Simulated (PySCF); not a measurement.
Gas-phase reaction: 2 ZrO2 + 2 H2O2 + 4 Cl2 ⇌ 2 ZrCl4.H2O + 3 O2

Computed with PySCF and rigid-rotor harmonic-oscillator thermochemistry at 1 bar. S°(298 K) at PBE0/def2-TZVP differs from the NASA 1993 table for ZrO2 (-6 J/mol/K), H2O2 (-8 J/mol/K); whether the harmonic model or the table's entry is off was not settled. † marks an energy on the PBE0/def2-TZVP geometry and frequencies; other levels use their own. MP2 and CCSD(T) freeze the core. Open shells (unrestricted): O2 (multiplicity 3); the rest are closed-shell singlets. Zr: scalar-relativistic def2 core potential, no spin-orbit coupling. No R ln 2 is added for the mirror-image form of H2O2. Adducts (ZrCl4.H2O) have no counterpoise correction, and HF, PBE, BLYP, B3LYP and PBE0 lack dispersion. ZrCl4.H2O: computed as isolated molecules; such fragments, hydroxides, amides, oligomers or adducts are transient or little studied in the gas. MP2 isn't extrapolated to the basis-set limit; its ΔH°(298 K) is -1730.8 kJ in def2-SVP and -1509.8 kJ in def2-TZVPP. CCSD(T) isn't extrapolated to the basis-set limit. The harmonic model lacks anharmonicity and excited electronic states, which grow with temperature; levels with a mode under 35 cm⁻¹ are left out. Internal rotation in H2O2 is treated as a harmonic vibration of one conformer, which makes the entropy rough. Soft modes under 120 cm⁻¹ make the harmonic entropy rough for ZrCl4.H2O. Warning, large T1 diagnostic: ZrO2 (CCSD(T)/def2-SVP†).

| level | ΔE electronic, kJ | ΔH°(298 K), kJ | ΔS°(298 K), J/K | ΔG°(2000 K), kJ |
|---|---|---|---|---|
| CCSD(T)/def2-SVP† | -1794 | -1782 | -380 | -1131 |
| M06-2X/def2-TZVP† | -1638 | -1626 | -380 | -975 |
| MP2/def2-TZVPP† | -1522 | -1510 | -380 | -859 |
| PBE/def2-SVP | -1678 | -1664 | -388 | -992 |
| PBE/def2-TZVP† | -1458 | -1445 | -380 | -795 |
| PBE0/def2-QZVP† | -1575 | -1563 | -380 | -913 |
| PBE0/def2-SVP† | -1819 | -1806 | -380 | -1156 |
| PBE0/def2-TZVP | -1600 | -1588 | -380 | -937 |
| r2SCAN/def2-TZVP† | -1664 | -1652 | -380 | -1001 |
| ωB97M-V/def2-TZVP† | -1610 | -1598 | -380 | -947 |
| ωB97X-V/def2-TZVP† | -1656 | -1644 | -380 | -993 |
ΔH° is lowest at PBE0/def2-SVP† and highest at PBE/def2-TZVP†. No reference value is set beside these.
